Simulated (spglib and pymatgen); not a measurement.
## Sr2MgReO6: a form to analyse

Here is the system:

```xyz
10
Lattice="-2.8103 2.8103 4.0181 2.8103 -2.8103 4.0181 2.8103 2.8103 -4.0181" Properties=species:S:1:pos:R:3 pbc="T T T"
Sr     2.8103     0.0000     2.0090
Sr     0.0000     2.8103     2.0090
Mg     0.0000     0.0000     4.0181
Re     0.0000     0.0000     0.0000
O      0.0000     0.0000     1.9483
O      0.0000     0.0000     6.0879
O      1.6354     1.2712     4.0181
O      1.1749     1.5392     0.0000
O     -1.2712     1.6354     4.0181
O      4.0815     1.1749     0.0000
```

Question: Reduce this cell to its standard setting and name the space group.

Answer: Tetragonal, point group 4/m, Pearson symbol tI20; the primitive cell holds 10 atoms. Sites, in one of the equivalent choices of origin:

Space group I4/m (No. 87); a = 5.621 Å, b = 5.621 Å, c = 8.036 Å, α = 90.00°, β = 90.00°, γ = 90.00°

```json
[
 {"atom": "Sr", "site": "4d", "symmetry": "-4..", "x": "0.0000", "y": "0.5000", "z": "0.2500"},
 {"atom": "Mg", "site": "2b", "symmetry": "4/m..", "x": "0.0000", "y": "0.0000", "z": "0.5000"},
 {"atom": "Re", "site": "2a", "symmetry": "4/m..", "x": "0.0000", "y": "0.0000", "z": "0.0000"},
 {"atom": "O", "site": "4e", "symmetry": "4..", "x": "0.0000", "y": "0.0000", "z": "0.2424"},
 {"atom": "O", "site": "8h", "symmetry": "m..", "x": "0.2090", "y": "0.2738", "z": "0.0000"}
]
```

The structure is the DFT-relaxed one (GGA, GGA+U or r2SCAN) of Materials Project entry mp-1078868. Worked out with spglib and pymatgen to 0.01 Å.
